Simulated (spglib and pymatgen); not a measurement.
Space group Pnma (No. 62); a = 13.4315 Å, b = 6.0448 Å, c = 5.1191 Å, α = β = γ = 90.00°

```tsv
atom	site	symmetry	x	y	z
Cd	4c	.m.	0.2280	0.2500	0.0980
H	8d	1	0.1106	0.1211	0.5372
Se	4c	.m.	0.0928	0.7500	0.0102
O	4c	.m.	0.1351	0.7500	0.3209
O	8d	1	0.3413	0.0321	0.3574
O	4c	.m.	0.1023	0.2500	0.4207
```

Primitive lattice vectors (Å):
```
13.4315   0.0000   0.0000
 0.0000   6.0448   0.0000
 0.0000   0.0000   5.1191
```

### Question
Give the reciprocal lattice vectors (with 2π) and the volume of the Brillouin zone.

### Answer
rows in 1/Å:
```
0.4678  0.0000  0.0000
0.0000  1.0394  0.0000
0.0000  0.0000  1.2274
```

Zone volume 0.5968 Å⁻³.

### Question
How many irreducible k-points remain of a Γ-centred 4×7×9 mesh, with time reversal?

### Answer
60 of 252.

The structure is the DFT-relaxed one (GGA, GGA+U or r2SCAN) of Materials Project entry mp-697264. Analysis: spglib and pymatgen, 0.01 Å.
